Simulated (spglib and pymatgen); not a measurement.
**NaHgPO$_{4}$: a form to analyse**

NaHgPO4: orthorhombic, a = 5.9805 Å, b = 9.5773 Å, c = 6.5472 Å, α = 90.00°, β = 90.00°, γ = 90.00°.

### Question
Give the spacings of the planes (-2 0 3) and (110) and the angle between them.

### Answer
d(-2 0 3) = 1.763 Å, d(110) = 5.073 Å, angle between normals 120.0°; both lie in the zone [-3 3 -2].

### Question
Compute d for (1 1 -2) and (2 -1 -1) and their interplanar angle.

### Answer
d(1 1 -2) = 2.751 Å, d(2 -1 -1) = 2.617 Å, angle between normals 48.7°; both lie in the zone [-1 -1 -1].

### Question
Compute d for (123) and (3 -1 1) and their interplanar angle.

### Answer
d(123) = 1.885 Å, d(3 -1 1) = 1.870 Å, angle between normals 62.3°; both lie in the zone [5 8 -7].

Coordinates from mp-8153 of the Materials Project (computed, not measured). Worked out with spglib and pymatgen to 0.01 Å.
